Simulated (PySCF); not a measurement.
Gas-phase reaction: 3 Al + 3 Cl₂ + CClF₃ ⇌ 3 AlClF + CCl₄

Method: PySCF energies plus ideal-gas RRHO corrections (1 bar). 'Table' is the NASA 1993 thermochemical table (part measured, part estimated). After a fit of one offset per element over all species, the range-separated, M06-2X, PBE0/def2-QZVP and CCSD(T)/def2-TZVPP enthalpies, where run, lie to one side of the table for AlClF (+54 kJ/mol): a fault of the table's entry, another state or a shared error of the levels is possible; this was not checked at source. † marks an energy on the PBE0/def2-TZVP geometry and frequencies; other levels use their own. MP2 and CCSD(T) freeze the core. 6-31G* has spherical d functions here. Open shells (unrestricted): Al (multiplicity 2, electronic degeneracy 6), AlClF (multiplicity 2); the rest are closed-shell singlets. Spin-orbit splitting is ignored; it lowers the true energy and changes the entropy of Al. For this reaction the table lies outside the span of B3LYP, CCSD(T), M06-2X, MP2, PBE0, r2SCAN, ωB97M-V, ωB97X-V in their largest bases here; which side is off was not settled. MP2 isn't extrapolated to the basis-set limit; its ΔH°(298 K) is -1725.8 kJ in def2-SVP and -1766.2 kJ in def2-TZVPP. CCSD(T) isn't extrapolated to the basis-set limit; its ΔH°(298 K) is -1594.8 kJ in def2-SVP and -1634.0 kJ in def2-TZVPP. The harmonic model lacks anharmonicity and excited electronic states, which grow with temperature; levels with a mode under 35 cm⁻¹ are left out. The table's entry may be an old estimate for CClF₃, AlClF (not checked at source).

log10 K (1 bar standard state):

```csv
T (K),table,CCSD(T)/def2-SVP†,HF/6-31G*,M06-2X/def2-TZVP†,MP2/def2-TZVPP†
1000,81.3,68.3,68.4,73.0,77.3
1200,65.2,54.4,54.5,58.4,61.9
1400,53.8,44.5,44.5,47.9,50.9
1800,38.5,31.3,31.3,34.0,36.3
2000,33.1,26.7,26.6,29.1,31.2
```
Ten kJ in ΔG° is worth 0.52 decades in K at 1000 K and 0.26 at 2000 K.
